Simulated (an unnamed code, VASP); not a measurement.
# SiSn2 in two plane-wave programs

Aim: how closely do two programs agree when they are given the same cell, functional and k mesh? The cell is generated by rule, not measured, and may not be a known phase. The cell is taken from a series of runs on this material, whose earlier steps may have relaxed, scaled, displaced or heated it; both programs get it as it stands.

Program: the unnamed code. Level of theory: plane waves, with VASP 6.6.1 beside it; PBEsol. Results are calculated unless marked as measured.

The structure was built from a prototype and need not be the compound's stable phase.

### Step 1. The structure

It takes space group Pn-3m (No. 224, cubic). The conventional cell has a = 5.769 Å, b = 5.769 Å, c = 5.769 Å, α = 90.00°, β = 90.00°, γ = 90.00°. Nearest to Si lie 4 Sn at 2.50 Å. Nearest to Sn lie 2 Si at 2.50 Å. Farther neighbours are not listed.

As a file:

```cif
data_structure
_symmetry_space_group_name_H-M 'Pn-3m:1'
_symmetry_Int_Tables_number 224
_cell_length_a 5.7688
_cell_length_b 5.7688
_cell_length_c 5.7688
_cell_angle_alpha 90.000
_cell_angle_beta 90.000
_cell_angle_gamma 90.000
_cell_volume 191.98
loop_
_atom_site_label
_atom_site_type_symbol
_atom_site_symmetry_multiplicity
_atom_site_Wyckoff_symbol
_atom_site_fract_x
_atom_site_fract_y
_atom_site_fract_z
_atom_site_occupancy
Si1 Si 2 a 0.00000 0.00000 0.00000 1
Sn1 Sn 4 b 0.25000 0.25000 0.25000 1
```

### Step 2. The unnamed code: relaxation of cell and atoms, PBEsol

The unnamed code runs on its default PAW (the set named soft_2) files.

The relaxed volume is the usual yardstick between codes: in a stiff, nearly cubic crystal its relative difference is about their pressure difference at one cell divided by the bulk modulus.

Contents of input.yaml:

```yaml
crystal:
  lattice:
    - [5.7688348011, 0.0, 0.0]
    - [0.0, 5.7688348011, 0.0]
    - [0.0, 0.0, 5.7688348011]
  atoms:
    - { symbol: Si, position: [0.0, 0.0, 0.0] }
    - { symbol: Si, position: [0.5, 0.5, 0.5] }
    - { symbol: Sn, position: [0.25, 0.25, 0.25] }
    - { symbol: Sn, position: [0.75, 0.75, 0.25] }
    - { symbol: Sn, position: [0.75, 0.25, 0.75] }
    - { symbol: Sn, position: [0.25, 0.75, 0.75] }
kpoints:
  mp_grid: { grid: [6, 6, 6] }
hamiltonian:
  xc: pbesol
scf:
  occupations: { method: gaussian, width: 0.1 }
output:
  forces: true
  stress: true
  eigenvalues: true
relax:
  adjacent_minimum: "off"
  f_tol: 0.005
  max_steps: 80
  cell: { stress_tol: 0.05 }
```

The run is started by

```
$ dft run input.yaml --threads 8 --pin off --max-ram 14336MiB --backend cpu --events-out ev --progress --plain --runs-dir out
```

Numbers of over 12 decimals in the logs are rounded to 6 here.

The program printed:

```text
Engine: dft, aarch64-unknown-linux-gnu
Pseudopotentials: kind: paw
Pseudopotential: Si, paw, valence charge 4, recommended cutoff 420 eV (normal), Si.paw
Pseudopotential: Sn, paw, valence charge 14, recommended cutoff 420 eV (normal), Sn.paw
Functional definition: PBEsol
  exchange = pbesol_x
  correlation = pbesol_c
Crystal: 6 atoms, lattice volume = 191.984 Å³
Basis set: ecut = 420 eV, 3743 PW (Γ), exchange–correlation on 80×80×80 points (8 copies of the dense FFT grid, shifted against one another)
Bands: 39, of which v1, the nominal top of the filled ones, is band 32 counted from 1 (31 counted from 0)
Symmetry: 48 space group operations
Space group: Pn-3m (ITA 224), of the structure as read, at distance tolerance 5.8e-5 Å
k-points: 20 of 216
Non-local potential: Si, projectors of the file, l = 0: 2, l = 1: 2, l = 2: 2
Non-local potential: Sn, projectors of the file, l = 0: 2, l = 1: 2, l = 2: 2, l = 3: 2
PAW form: soft (Blöchl's): semilocal exchange-correlation on the pseudo side does not see the compensation charge
PAW frozen core: Si, regenerated for the run's functional, and the local potential with it (the file was generated under x = pbe(κ = 0.804, μ = 0.219515), c = pbe(β = 0.066725))
PAW frozen core: Sn, regenerated for the run's functional, and the local potential with it (the file was generated under x = pbe(κ = 0.804, μ = 0.219515), c = pbe(β = 0.066725))
PAW one-centre angular grid: Si, 110 points (default); XC on 64 Gauss nodes
PAW one-centre angular grid: Sn, 590 points (default); XC on 64 Gauss nodes
Initial density: superposition of atomic densities (neutral atoms: chi_scale 0, normalization atom), corrected by the library's trained network
Initial wavefunctions: pseudopotential atomic-orbital guess
Functional: x = pbesol(κ = 0.804, μ = 0.123457), c = pbesol(β = 0.046)
SCF iter   1: F=—  HF=-25037.254762 eV  |F-HF|=—  |Δ(HF+E_count)|=         —  Δρ=4.21e-3  dr2=7.69e-2  ethr=1.77e-3  ⟨swp⟩=9.7  Hψ=3721  notcnv=0
preconditioner: auto → Kerker (q_TF=auto, 2.272 Å⁻¹)  [metal: Δε(μ)=0.005 eV  Ē_g=6.397 eV  σ=0.100 eV  W_gap=0.03  n_scr=32 (ndim 8)  ℏωp=13.1 eV  f_vac=0.000  D(μ)=4.82/eV (n_scr^D=26)]
SCF iter   2: F=—  HF=-25037.242676 eV  |F-HF|=—  |Δ(HF+E_count)|=   1.21e-2  Δρ=2.35e-3  dr2=2.68e-2  ethr=1.20e-4  ⟨swp⟩=1.8  Hψ=1022  notcnv=0
SCF iter   3: F=—  HF=-25037.237044 eV  |F-HF|=—  |Δ(HF+E_count)|=   5.63e-3  Δρ=5.16e-4  dr2=1.01e-3  ethr=4.19e-5  ⟨swp⟩=2.0  Hψ=966  notcnv=0
SCF iter   4: F=—  HF=-25037.237099 eV  |F-HF|=—  |Δ(HF+E_count)|=   5.52e-5  Δρ=1.46e-4  dr2=6.38e-5  ethr=1.57e-6  ⟨swp⟩=2.0  Hψ=978  notcnv=0
SCF iter   5: F=—  HF=-25037.237124 eV  |F-HF|=—  |Δ(HF+E_count)|=   2.51e-5  Δρ=2.19e-5  dr2=1.66e-6  ethr=9.96e-8  ⟨swp⟩=2.2  Hψ=968  notcnv=0  defer=1
SCF iter   6: F=-25037.237124 eV  HF=-25037.237124 eV  |F-HF|=3.67e-8  |Δ(HF+E_count)|=   3.60e-7  Δρ=6.26e-6  dr2=7.60e-8  ethr=1.56e-10  ⟨swp⟩=10.3  Hψ=4733  notcnv=0
SCF 1 converged in 6 iterations: F = -25037.237124 eV  dr2 = 7.60e-8
  greatest PAW one-centre occupation: 0.992 electrons in one spin orbital (limit 2), on the Sn atom at site 5 (counted from 0), in its partial waves of l = 2
relax step   1: F+E_penalty+E_count = -25037.23712382 eV  Δ(F+E_penalty+E_count) = +0.000e0 eV  max|allowed force component| = 1.927e-18 eV/Å  Δτ_max = 0.0000 Å  P = -0.019 GPa  Ω = 191.984 Å³  (6 SCF iters, dr2 threshold 1.00e-7 eV, accepted)
Initial density: handed on by an earlier stage of this run
Initial wavefunctions: pseudopotential atomic-orbital guess (no wavefunctions were taken with the density)
iter 1 solved again at ethr=3.65e-7 eV; its pass at ethr=3.10e-3 eV (dr2=2.33e-4 eV) is discarded
SCF iter   1: F=—  HF=-25037.237106 eV  |F-HF|=—  |Δ(HF+E_count)|=         —  Δρ=6.37e-6  dr2=7.65e-8  ethr=3.65e-7  ⟨swp⟩=3.9  Hψ=5816  notcnv=0
eigensolver tolerance schedule: the retry pair's looser diagonalisation over-reported the residual by 3050.00 of it (diagonalisation noise at 0.56 of the residual, at the tolerance the schedule requests for it); recorded, not acted on — ethr = c·dr2/N_el stays at c = 1.0e-1
preconditioner: auto → Kerker (q_TF=auto, 2.272 Å⁻¹)  [metal: Δε(μ)=0.009 eV  Ē_g=6.414 eV  σ=0.100 eV  W_gap=0.05  n_scr=32 (ndim 8)  ℏωp=13.1 eV  f_vac=0.000  D(μ)=4.68/eV (n_scr^D=26)]
SCF iter   2: F=—  HF=-25037.237124 eV  |F-HF|=—  |Δ(HF+E_count)|=   1.83e-5  Δρ=3.42e-6  dr2=2.57e-8  ethr=1.20e-10  ⟨swp⟩=3.0  Hψ=1579  notcnv=0
SCF iter   3: F=—  HF=-25037.237124 eV  |F-HF|=—  |Δ(HF+E_count)|=  1.53e-10  Δρ=9.98e-7  dr2=2.70e-9  ethr=4.02e-11  ⟨swp⟩=2.0  Hψ=1000  notcnv=0
SCF iter   4: F=—  HF=-25037.237124 eV  |F-HF|=—  |Δ(HF+E_count)|=  2.91e-11  Δρ=1.98e-7  dr2=1.70e-10  ethr=4.21e-12  ⟨swp⟩=2.0  Hψ=1021  notcnv=0
SCF iter   5: F=-25037.237124 eV  HF=-25037.237124 eV  |F-HF|=1.46e-11  |Δ(HF+E_count)|=  7.28e-12  Δρ=5.42e-8  dr2=1.03e-11  ethr=1.00e-12  ⟨swp⟩=7.0  Hψ=3155  notcnv=0
SCF 2 converged in 5 iterations: F = -25037.237124 eV  dr2 = 1.03e-11
  greatest PAW one-centre occupation: 0.992 electrons in one spin orbital (limit 2), on the Sn atom at site 2 (counted from 0), in its partial waves of l = 2
relax step   2: F+E_penalty+E_count = -25037.23712385 eV  Δ(F+E_penalty+E_count) = -2.450e-8 eV  max|allowed force component| = 9.238e-29 eV/Å  Δτ_max = 0.0000 Å  P = -0.019 GPa  Ω = 191.984 Å³  stress off target by 1.88e-2 GPa  SCF on the basis re-selected at this cell (its energy is not comparable with the rows above)  (5 SCF iters)
basis re-selected at this cell: Δ(F+E_penalty+E_count) = -2.450e-8 eV, ΔP = -0.000 GPa vs the last step (what re-selecting the basis moved, of the pressure what is left beyond the Pulay correction that the steps carried, after the strain that the cell walked since its last selection, with what the two solves' SCF thresholds leave and, on support functions, any second-order correction that the steps lacked; it is no m [...]
SCF converged after 5 iterations
Free energy (F): -25037.237124 eV
Harris-Foulkes:  -25037.237124 eV  (|F-HF|=1.46e-11)
Internal energy: -25037.213727 eV  (E = F + TS)
E sigma→0 (E₀):  -25037.225426 eV
Entropy (-TS):   -0.023397 eV (-3.899 meV/atom)
Fermi energy:    6.428308 eV
--- Per-component energies (eV) ---
  E_band       = -562.887366
  E_kinetic    = 823.120860
  E_local      = -4696.129733  (includes V_loc(G=0)·N_el)
  E_nonlocal   = -69.299858
  E_hartree    = 2638.043574
  E_xc         = -1622.276373
  E_vxc        = -475.612636  (∫ρ·V_xc dr)
  E_paw        = -17256.165961  (= ΣΔE_a)
  E_vpaw       = -1421.053261  (= ΣTr[D̂ρ^β])
  E_aug_tail   = 0.000013  (compensation charges beyond the density's cutoff)
  E_ewald      = -4855.708729
  E_core_change = 1.202480  (= ΣΔE_core)
  E_smearing   = -0.023397  (= −TS)
  E_closure    = 0.000000  (closes the sum)
  Σ components = -25037.237124   (vs F -25037.237124, Δ=0.00e0)
--- Forces (eV/Å), atoms counted from 1 ---
  atom   1  Si     0.00000000     0.00000000     0.00000000
  atom   2  Si     0.00000000     0.00000000     0.00000000
  atom   3  Sn     0.00000000    -0.00000000    -0.00000000
  atom   4  Sn     0.00000000    -0.00000000     0.00000000
  atom   5  Sn     0.00000000    -0.00000000    -0.00000000
  atom   6  Sn     0.00000000    -0.00000000     0.00000000
  max |Σ_I F_I| component: 5.54e-28 eV/Å
--- Stress (GPa, compression-positive) ---
       -0.018779      -0.000000      -0.000000
        0.000000      -0.018779       0.000000
        0.000000       0.000000      -0.018779
  P = ⅓ Tr σ = -0.0188 GPa (-0.188 kbar)
--- Band table (eV; the first three rows and the last of 20) ---
  k-point 0: bands = [... 28 lower, 4.1279, 4.1279, 4.1283, 7.5247, 7.5247, 7.5247, 7.8602, 7.8602, ... 3 higher]
  k-point 1: bands = [... 28 lower, 4.2566, 4.4362, 5.0082, 6.9685, 6.9685, 6.9981, 7.9203, 8.2282, ... 3 higher]
  k-point 2: bands = [... 28 lower, 4.6388, 5.2379, 6.0843, 6.1571, 6.7098, 6.7098, 7.5063, 7.6418, ... 3 higher]
  k-point 19: bands = [... 28 lower, 5.8627, 6.0896, 6.0896, 6.0896, 8.3686, 8.3686, 8.4629, 8.4629, ... 3 higher]
--- Relaxed structure (1 steps of the walk, 1 accepted, 1 SCFs on fresh bases) ---
  F+E_penalty+E_count = -25037.23712385 eV   max|allowed force component| = 9.238e-29 eV/Å   (the final SCF, on the basis selected at the relaxed cell)
  cell:  # Å, volume = 191.9837 Å³
    - [5.7688348011, 0.0, 0.0]
    - [0.0, 5.7688348011, 0.0]
    - [0.0, 0.0, 5.7688348011]
  atoms:
    - { symbol: Si, position: [0.0, 0.0, 0.0] }
    - { symbol: Si, position: [0.5, 0.5, 0.5] }
    - { symbol: Sn, position: [0.25, 0.25, 0.25] }
    - { symbol: Sn, position: [0.75, 0.75, 0.25] }
    - { symbol: Sn, position: [0.75, 0.25, 0.75] }
    - { symbol: Sn, position: [0.25, 0.75, 0.75] }
```

Run time: 3.1 s. Hardware: 8 threads of Arm Neoverse V2, shared host; peak memory 0.73 GiB.

In the SCF lines HF is the Harris–Foulkes energy and dr2 the Hartree energy of the density residual, in eV; the loop may stop once dr2 is under the threshold and the program's other checks hold. Hψ counts applications of the Hamiltonian.

(Continued in part 2 of 2.)

[Lines on the potential files, build, host, timing and source positions are cut from VASP's logs without a mark.]

[Logs are printed without paths, hosts, clocks, repeated set-up lines and the standing remarks that a program may print on its own settings, such as how far it seeks lower states.]

[Hosts, paths, dates, database ids (printed as entryN), source tags and the programs' standing remarks are cut or masked in the printed files.]

[VASP runs that did not converge can be left out without a line of their own.]
